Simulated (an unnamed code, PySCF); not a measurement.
Molecule: C₃H₇Se, net charge 0, doublet state. It need not be the lowest isomer of its formula. 
Coordinates optimised at B3LYP-D3(BJ)/def2-TZVP (unnamed code):
```
C
H 1 1.0895
H 1 1.0896 2 107.97
C 1 1.5191 2 112.07 3 123.58
H 4 1.0901 1 111.13 2 60.91
H 4 1.0904 5 107.90 1 -122.07
H 4 1.0935 5 108.11 6 -116.89
Se 1 1.9730 2 106.52 3 -111.73
C 8 1.8531 1 98.54 2 -54.14
H 9 1.0786 8 117.53 1 -176.19
H 9 1.0797 10 120.51 8 165.02
```
Charge 0, spin multiplicity 2.

Wanted: vertical ionisation energy (to the singlet state of charge +1; each state is the SCF solution reached for its spin; for the singlet the Hartree-Fock reference is unstable and T1 is 0.026), in eV. Cores are frozen in the correlated levels unless marked. Open shells are spin-unrestricted. Spin-orbit coupling is left out. The frozen core is the preceding noble-gas configuration, with the filled d and f shells of earlier blocks. Non-relativistic. 

| level | program | vertical ionisation energy (eV) |
|---|---|---|
| HF/aug-cc-pVDZ | unnamed code | 6.93 |
| HF/aug-cc-pVTZ | unnamed code | 6.94 |
| SVWN5/def2-TZVPD | unnamed code | 7.04 |
| PBE/def2-TZVPD | unnamed code | 6.96 |
| r2SCAN/def2-TZVPD | unnamed code | 7.18 |
| B3LYP/def2-TZVPD | unnamed code | 7.12 |
| PBE0/def2-TZVPD | unnamed code | 7.18 |
| BHLYP/def2-TZVPD | unnamed code | 7.21 |
| CAM-B3LYP/def2-TZVPD | unnamed code | 7.26 |
| wB97M-V/def2-TZVPD | unnamed code | 7.10 |
| wB97X-V/def2-TZVPD | unnamed code | 7.19 |
| B2PLYP/def2-TZVPD | unnamed code | 6.97 |
| MP2/aug-cc-pVDZ | unnamed code | 6.82 |
| RI-MP2/aug-cc-pVTZ | unnamed code | 6.94 |
| SCS-MP2/aug-cc-pVDZ | unnamed code | 6.76 |
| CCSD/aug-cc-pVDZ | unnamed code | 6.89 |
| CCSD(T)/aug-cc-pVDZ | unnamed code | 6.78 |

For comparison, minus the highest occupied orbital energy (PySCF): 6.03 eV at M06-2X/def2-TZVPD, 4.42 eV at TPSSh/def2-TZVPD, 7.86 eV at HF/def2-TZVPD.
